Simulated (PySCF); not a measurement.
Gas-phase reaction: 2 Sb + 6 HCl → 2 SbCl3 + 3 H2

Method: PySCF energies plus ideal-gas RRHO corrections (1 bar). † marks an energy on the PBE0/def2-TZVP geometry and frequencies. MP2 and CCSD(T) freeze the core. Open shells (unrestricted): Sb (multiplicity 4); the rest are closed-shell singlets. B3LYP is the form with VWN-RPA correlation. Sb: scalar-relativistic def2 core potential, no spin-orbit coupling. MP2 isn't extrapolated to the basis-set limit. CCSD(T) isn't extrapolated to the basis-set limit.

CCSD(T)/def2-TZVPP† gives ΔH°(298 K) = -526 kJ.

What do MP2/def2-TZVPP†, LDA/def2-TZVP†, B3LYP/def2-TZVP† give?

MP2/def2-TZVPP†: -546 kJ; LDA/def2-TZVP†: -798 kJ; B3LYP/def2-TZVP†: -638 kJ. For scale, ΔH°(298 K) is -526 kJ at this level, -630 kJ at ωB97M-V/def2-TZVP†, and runs from -917 to -278 kJ over the 18 levels computed.
